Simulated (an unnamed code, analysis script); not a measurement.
Records of electronic-structure calculations.

**CrClO: non-collinear orders**

Symmetry: Pmmn, No. 59, orthorhombic system. Conventional cell: a = 3.190 Å, b = 3.867 Å, c = 7.952 Å, α = 90.00°, β = 90.00°, γ = 90.00°. Nearest to Cr lie 4 O at 1.98 to 2.03 Å and 2 Cl at 2.32 Å. Nearest to Cl lie 2 Cr at 2.32 Å. Nearest to O lie 4 Cr at 1.98 to 2.03 Å. Farther neighbours and most contacts between anions are not listed.

```yaml
method: PBE with U = 3.5 eV on Cr d, PAW set soft_2; spinors, patterns of moment directions started one by one (and 3 further levels or steps)
program: the unnamed code and analysis script 1
settings_of_one_run: cutoff 420 eV, 3×3×2 k-mesh, Fermi-Dirac occupations, smearing width 0.05 eV, directions locked on, patterns started 7
notes: Without spin–orbit coupling only the angles between moments count. Only the listed patterns were tried; a locked pattern need not be stationary.
lowest_state_found: ferromagnetic
mean_cosine_between_nearest_magnetic_neighbours_there: 1.0
net_moment_of_the_lowest_state: 12 μB a cell
mean_moment_in_the_lowest_state: 2.49 μB
```

The lowest state found is ferromagnetic, reached from the start «ferro», 15.9 meV a magnetic atom under the next one (antiferromagnetic). 2 of the 6 converged starts end within 0.1 meV of the lowest.

Wall times in the study that this comes from, which may hold more runs than are used here (unnamed code, CrClO, 12 atoms, k-mesh 3×3×2, cutoff 420 eV), on shared hosts:

| run | level | hardware | runs | wall time |
| --- | --- | --- | --- | --- |
| SCF (altered settings) | PBE+U, noncollinear | 4 threads of Arm Neoverse V2 | 1 | 53 s |
| SCF | PBE+U, spin-polarised | 4 threads of Arm Neoverse V2 | 1 | 8 s |
| SCF | PBE+U, noncollinear | 1 thread of Arm Neoverse V2 | 6 | 2 to 24 min each |

[Logs and program files are shortened in this print: banners, set-up blocks, solver, clock and traceback lines can be left out without a mark of their own.]

[Logs are printed without paths, hosts, clocks, repeated set-up lines and the standing remarks that a program may print on its own settings, such as how far it seeks lower states.]

[Hosts, paths, dates, database ids (printed as entryN), source tags and the programs' standing remarks are cut or masked in the printed files.]
